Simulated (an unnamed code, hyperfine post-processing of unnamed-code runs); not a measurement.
# 7Li NMR of paramagnetic LiSi2NiO6, part 2 of 2

Wanted: contact shifts and dipolar anisotropies of 7Li, 29Si and 17O in paramagnetic LiSi2NiO6 at 320 K.

DFT, PBEsol+U, plane-wave PAW, default files, collinear spin, scalar-relativistic.

So far. Step 2 (All moments parallel): Spin density in the ac plane at fractional y = 0.500, with atoms of Si and O within 0.2 Å of it.

## 3. Reversing single moments

Above the ordering point the moments are not free: their couplings set the Weiss constant, which scales every shift. Reversing one ion measures these couplings, and shows at once how much of each shift that ion sends.

File input.yaml:

```yaml
crystal:
  lattice:
    - [-10.686554, 0.0, 0.0]
    - [2.6716385, -4.652805, 0.0]
    - [0.0, 0.0, 5.5467405]
  atoms:
    - { symbol: Ni, position: [0.0, 0.0, 0.5000001173], spin: -1.9 }
    - { symbol: Ni, position: [0.5, 0.0, 0.5000001173], spin: 1.9 }
    - { symbol: Si, position: [0.0, 0.5, 0.8337928677] }
    - { symbol: Si, position: [0.5, 0.5, 0.8337928677] }
    - { symbol: Si, position: [0.25, 0.5, 0.1662070881] }
    - { symbol: Si, position: [0.75, 0.5, 0.1662070881] }
    - { symbol: O, position: [0.1709359093, 0.2113530069, 0.3331758434] }
    - { symbol: O, position: [0.6709359093, 0.2113530069, 0.3331758434] }
    - { symbol: O, position: [0.4347405883, 0.2113530655, 0.6668242119] }
    - { symbol: O, position: [0.9347405883, 0.2113530655, 0.6668242119] }
    - { symbol: O, position: [0.0652594117, 0.7886469345, 0.6668242119] }
    - { symbol: O, position: [0.5652594117, 0.7886469345, 0.6668242119] }
    - { symbol: O, position: [0.3290640907, 0.7886469931, 0.3331758434] }
    - { symbol: O, position: [0.8290640907, 0.7886469931, 0.3331758434] }
    - { symbol: O, position: [0.1313515703, 0.5254063204, -2.0e-08] }
    - { symbol: O, position: [0.6313515703, 0.5254063204, -2.0e-08] }
    - { symbol: O, position: [0.3686484297, 0.4745936796, -2.0e-08] }
    - { symbol: O, position: [0.8686484297, 0.4745936796, -2.0e-08] }
    - { symbol: Li, position: [0.25, 0.0, 0.4999998564] }
    - { symbol: Li, position: [0.75, 0.0, 0.4999998564] }
magnetization:
  spin_polarized: true
kpoints:
  mp_grid: { grid: [3, 5, 4] }
scf:
  lower_state_search: "off"
  occupations: { method: fermi_dirac, width: 0.02 }
hamiltonian:
  xc: pbesol
  hubbard: [{ species: Ni, l: d, u_eff: 5 }]
output:
  efg:
    contact_densities: true
    quadrupole_moments_barn: { Ni: 0.162, O: -0.02558, Li: -0.0401 }
  forces: false
```

Started as:

```bash
$ dft run input.yaml --threads 8 --pin off --max-ram 16384MiB --backend cpu --events-out ev --progress --plain --runs-dir out
```

Output:

```text
[a pick of lines, long numbers rounded; other set-up, energy and force rows are left out]
[...]
atom   1  Ni V_zz =    +3.699804   η = 0.3568   by run symmetry: allowed   C_q = +14.4927 MHz
[...]
atom   2  Ni V_zz =    +3.699804   η = 0.3568   by run symmetry: allowed   C_q = +14.4927 MHz
[...]
atom   3  Si V_zz =    -1.293644   η = 0.7241   by run symmetry: allowed
[...]
atom   4  Si V_zz =    -1.293644   η = 0.7241   by run symmetry: allowed
[...]
atom   5  Si V_zz =    -1.298398   η = 0.7223   by run symmetry: allowed
[...]
atom   6  Si V_zz =    -1.298398   η = 0.7223   by run symmetry: allowed
[...]
atom   7  O  V_zz =    +7.598482   η = 0.4575   by run symmetry: allowed   C_q = -4.6998 MHz
[...]
atom   8  O  V_zz =    +7.598482   η = 0.4575   by run symmetry: allowed   C_q = -4.6998 MHz
[...]
atom   9  O  V_zz =    +7.614501   η = 0.4633   by run symmetry: allowed   C_q = -4.7097 MHz
[...]
atom  10  O  V_zz =    +7.614501   η = 0.4633   by run symmetry: allowed   C_q = -4.7097 MHz
[...]
atom  11  O  V_zz =    +7.614501   η = 0.4633   by run symmetry: allowed   C_q = -4.7097 MHz
[...]
atom  12  O  V_zz =    +7.614501   η = 0.4633   by run symmetry: allowed   C_q = -4.7097 MHz
[...]
atom  13  O  V_zz =    +7.598482   η = 0.4575   by run symmetry: allowed   C_q = -4.6998 MHz
[...]
atom  14  O  V_zz =    +7.598482   η = 0.4575   by run symmetry: allowed   C_q = -4.6998 MHz
[...]
atom  15  O  V_zz =   +10.182548   η = 0.0572   by run symmetry: allowed   C_q = -6.2981 MHz
[...]
atom  16  O  V_zz =   +10.182548   η = 0.0572   by run symmetry: allowed   C_q = -6.2981 MHz
[...]
atom  17  O  V_zz =   +10.182548   η = 0.0572   by run symmetry: allowed   C_q = -6.2981 MHz
[...]
atom  18  O  V_zz =   +10.182548   η = 0.0572   by run symmetry: allowed   C_q = -6.2981 MHz
[...]
atom  19  Li V_zz =    -0.043134   η = 0.4921   by run symmetry: allowed   C_q = +0.0418 MHz
[...]
atom  20  Li V_zz =    -0.043134   η = 0.4921   by run symmetry: allowed   C_q = +0.0418 MHz
[...]
Occupation matrices written to <dir>
```

Wall time 25 s (8 threads of Arm Neoverse N1, shared host); peak memory 1.8 GiB; 3 min of CPU time.

The parallel state has -21240.1616 eV at zero smearing. Each flip reverses one ion with all its periodic images. It gives an energy and, by half the change of the contact field, the share of that set of ions in each shift at 320 K (ppm; atoms of one site can get unlike shares):

| atom reversed | energy (eV) | change (meV) | Li | Si | O(1) | O(2) |
| --- | --- | --- | --- | --- | --- | --- |
| Ni1 | -21240.1644 | -2.8 | 346 | 243 / 2740 / 5230 | 137 / 145 / 17500 | 1320 / 1550 |

In mean-field theory Θ = ΔE (S + 1) / (6 S k_B): Θ = -9 K. Couplings between an ion and its own images are missing, and in this cell images lie no farther than 1.2 times the shortest distance between magnetic ions, so couplings that may matter are lost and this Θ is not relied on. Θ = 0 is used for the shifts.

## 4. The ladder of functionals

Spin transfer to the ligands hangs on how far the functional delocalises the open shell, so other levels show how much the fields depend on it.

Contact fields (T) with all moments parallel; times on 8 threads of Arm Neoverse N1, shared host. Each level takes the cutoff that its files ask for.

| level | moment (μB) | time | Li | Si | O(1) | O(2) |
| --- | --- | --- | --- | --- | --- | --- |
| PBEsol +U Ni 5 eV | 6.00 | 59 s | 0.198 | 1.57 | 5.05 | 0.820 |
| PBEsol | 6.00 | 39 s | 0.202 | 1.53 | 5.24 | 0.883 |
| r2SCAN +U Ni 2 eV | 6.00 | 97 s | 0.120 | 1.43 | 6.45 | 0.862 |

## 5. Shifts at temperature

The shift is δ = B · g μB (S + 1) / (3 k_B (T − Θ)) with g = 2; at 320 K and Θ = 0 K one tesla gives 3499 ppm. The anisotropy is a sum over point dipoles on the Ni ions, scaled alike; on atoms bound to Ni, spin in their own p shell adds an anisotropy that this leaves out.

| site | nucleus | δ_iso (ppm) | reduced anisotropy (ppm) | asymmetry |
| --- | --- | --- | --- | --- |
| Li | 7Li | 692 | 1820 | 0.16 |
| Si | 29Si | 5480 | -481 | 0.72 |
| O(1) | 17O | 17700 | 2990 | 0.01 |
| O(2) | 17O | 2870 | -276 | 0.95 |

The reduced anisotropy is δ_zz − δ_iso, with zz the principal value farthest from δ_iso. The Weiss constant adds its own doubt: exchange couplings from semilocal functionals with a U can miss even their sign, and a Θ lower by 100 K would lower every shift by 24 %.

7Li MAS at 4.7 T (77.8 MHz), 40 kHz, 320 K; contact and dipolar shift alone, no orbital or quadrupolar part; lines under 1.5 % of the strongest are left out. Lines of the NMR spectrum (strongest = 100):

| position (ppm) | label | intensity |
| --- | --- | --- |
| -851.1 | Li -3 | 4.4 |
| -336.8 | Li -2 | 31 |
| 177.5 | Li -1 | 100 |
| 691.8 | Li centre | 56 |
| 1206.0 | Li +1 | 27 |
| 1720.3 | Li +2 | 42 |
| 2234.6 | Li +3 | 14 |
| 2748.9 | Li +4 | 4.9 |

## 6. Summary of results

| Item | Value |
| --- | --- |
| spin of Ni | 1.50 |
| Weiss constant, mean field (rough, not used) | -9 K |
| 7Li contact shift at 320 K, Θ = 0 K | 692 ppm |
| 29Si contact shift at 320 K, Θ = 0 K | 5480 ppm |
| 17O contact shift at 320 K, Θ = 0 K | 17700, 2870 ppm |

**Reading.** At 320 K the Ni moments shift 7Li on Li by 692 ppm, 29Si on Si by 5480 ppm, 17O on O(1) by 17700 ppm and 17O on O(2) by 2870 ppm, scaled with a pure Curie law. No measured Weiss constant is at hand, and the one from single flips is too rough to scale with, so the shifts are given for a pure Curie law; each 30 K of Θ would move them by about 9 %. The flip reverses only 4 of the 6 nearest couplings; if all are alike and farther ones are small, Θ would be near -13 K, and at 320 K every shift would be 0.96 times the value at Θ = 0. The calculated Θ of -9 K would multiply them by 0.97. Over the levels shown that keep the moment, the field at Li runs from 0.120 T (r2SCAN +U Ni 2 eV) to 0.202 T (PBEsol). 1 further run of this session (trial settings, or flips that did not finish) is not shown. All this holds only well above the ordering temperature and the strongest exchange, neither of which is computed. The orbital (chemical) shift and the pseudocontact shift from g anisotropy are not included. For anions bound to the magnetic ion the point-dipole anisotropy lacks the spin in their own p orbitals, and their lines are broad and relax fast. On O(1) and O(2) total and valence fields differ by over a quarter of the total (by up to 0.50 times the total); that core part hangs on the functional and on the program's treatment of the cores, and where it exceeds the total neither size nor sign of the shift is settled. The dipole sum is for a spherical crystallite; bulk susceptibility, which broadens real lines, and quadrupolar couplings are left out.

[Logs are printed without paths, hosts, clocks, repeated set-up lines and the standing remarks that a program may print on its own settings, such as how far it seeks lower states.]

[Hosts, paths, dates, database ids (printed as entryN), source tags and the programs' standing remarks are cut or masked in the printed files.]
